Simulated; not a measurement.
Isomers of H4Si2, B3LYP-D3(BJ)/def2-TZVP minima from an xTB search, which can miss the lowest.
Isomer 1, SMILES [SiH2]=[SiH2] (charge 0, multiplicity 1):
```xyz
6

Si     1.07253     0.02753    -0.11886
Si    -1.07253    -0.02747     0.11887
H      1.82712     1.18693     0.40257
H      1.84031    -1.23316    -0.03709
H     -1.84045     1.23313     0.03707
H     -1.82697    -1.18696    -0.40257
```
Isomer 2, SMILES [SiH][SiH3] (charge 0, multiplicity 1):
```xyz
6

Si     1.709     0.807     0.071
Si    -0.579     0.103    -0.046
H      2.107    -0.660     0.177
H     -1.554     1.214    -0.180
H     -0.762    -0.807    -1.211
H     -0.922    -0.657     1.189
```

Cores are frozen in the correlated methods.

Programs: an electronic-structure code. Each number belongs to the level named beside it.

The energy of isomer 2 above isomer 1 is E(isomer 2) − E(isomer 1). Total energies (hartree):

```tsv
level	isomer 2	isomer 1
HF/cc-pV(T+d)Z	-580.1454511	-580.1432636
CCSD(T)/cc-pV(T+d)Z	-580.4338743	-580.4444108
HF/cc-pV(Q+d)Z	-580.1514738	-580.1497081
CCSD(T)/cc-pV(Q+d)Z	-580.4537479	-580.4654520
```

Question: Work out the energy of isomer 2 above isomer 1 at the basis-set limit: extrapolate the CCSD(T) correlation part as X⁻³, take Hartree–Fock from the larger set.

Answer: 
1. Differences (1 hartree = 627.509 kcal/mol): HF/cc-pV(T+d)Z -1.373; CCSD(T)/cc-pV(T+d)Z 6.612; HF/cc-pV(Q+d)Z -1.108; CCSD(T)/cc-pV(Q+d)Z 7.344.
2. Correlation parts, CCSD(T) less HF: 7.984 in cc-pV(T+d)Z (X = 3), 8.452 in cc-pV(Q+d)Z (X = 4).
3. Limit (4³·(8.452) − 3³·(7.984))/(4³ − 3³) = 8.794; with HF/cc-pV(Q+d)Z it gives 7.686.
Result: 7.69 kcal/mol, against 6.61 at CCSD(T)/cc-pV(T+d)Z. It is an estimate of this method's limit, not of the exact value.
